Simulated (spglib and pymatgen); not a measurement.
Tb3Al2 structure problem

A powder of Tb3Al2 is tetragonal.

Simulated powder pattern, Cu Kα1, λ = 1.54056 Å (kinematic, ideal powder, no thermal factors, no anomalous dispersion; the 18 strongest lines at most, above 1 %, up to 2θ = 90°):

| 2θ (°) | I/Imax (%) |
|---|---|
| 24.14 | 48 |
| 27.88 | 48 |
| 30.67 | 38 |
| 31.90 | 100 |
| 32.88 | 9.7 |
| 33.75 | 79 |
| 34.40 | 64 |
| 36.40 | 24 |
| 45.35 | 16 |
| 47.50 | 16 |
| 51.56 | 20 |
| 52.83 | 30 |
| 53.97 | 16 |
| 57.14 | 11 |
| 57.61 | 13 |
| 59.95 | 23 |
| 62.34 | 13 |
| 67.64 | 11 |

Q: Index the lines and give the lattice centring and cell parameters.

A: Centring P, a = b = 8.2379 Å, c = 7.6507 Å, α = β = γ = 90.00°. Lines: 24.14° (210), 27.88° (112), 30.67° (220), 31.90° (202), 32.88° (221), 33.75° (212), 34.40° (310), 36.40° (311), 45.35° (410), 47.50° (004), 51.56° (412), 52.83° (332), 53.97° (214), 57.14° (431)+(501), 57.61° (224), 59.95° (314), 62.34° (512), 67.64° (433)+(503). The structure behind the pattern has space group P4₂/mnm (No. 136); the lines alone need not fix it.

The structure is the DFT-relaxed one (GGA, GGA+U or r2SCAN) of Materials Project entry mp-980938. (spglib and pymatgen; tolerance 0.01 Å.)
